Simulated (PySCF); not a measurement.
Be(SeH)(OSiH3) (BeH4OSeSi), SMILES [SiH3][O][Be][SeH]. Atoms are numbered in the order given.

```xyz
8

Be    -0.0325    -0.0410    -0.0780
Se     0.5738     0.8770     1.6397
H      1.8222     0.0688     1.6177
O     -0.4797    -0.6640    -1.2737
Si    -0.9938    -1.3964    -2.6811
H     -2.4548    -1.7352    -2.5731
H     -0.2088    -2.6585    -2.9098
H     -0.7866    -0.4683    -3.8460
```

Coordinates come from a PBE-D3(BJ)/def2-SVP optimisation. The structure was generated by enumeration; whether it is a known compound was not checked. The values are those of a single conformer.

The numbers are results of PBE-D3(BJ)/def2-SVP run with PySCF, not measurements.

Frequencies are harmonic and unscaled.

A small imaginary wavenumber (i) marks a very flat motion, where grid noise or a shallow saddle decides the sign.

Computed vibrational spectrum:
```tsv
mode	ν (cm⁻¹)	IR (km/mol)	moving atoms (share of kinetic energy)
1	18i	5.0	H 99 %
2	46	0.2	O 56 %, Be 14 %, H 13 %, Si 13 %
3	57	0.1	O 54 %, Be 15 %, H 15 %, Si 13 %
4	261	31.8	Be 61 %, O 19 %, H 16 %
5	273	3.5	Si 40 %, Se 37 %, O 13 %
6	290	23.9	Be 79 %, O 18 %
7	584	2.1	H 81 %, Be 16 %
8	706	51.0	H 84 %, Si 9 %
9	708	52.9	H 84 %, Si 9 %
10	837	18.7	O 36 %, Be 32 %, Si 24 %
11	916	68.4	H 96 %
12	918	68.0	H 96 %
13	956	463.1	H 86 %, Si 13 %
14	1411	825.5	Be 60 %, O 38 %
15	2168	86.5	H 99 %
16	2171	139.0	H 96 %
17	2172	137.7	H 96 %
18	2349	8.3	H 99 %
```
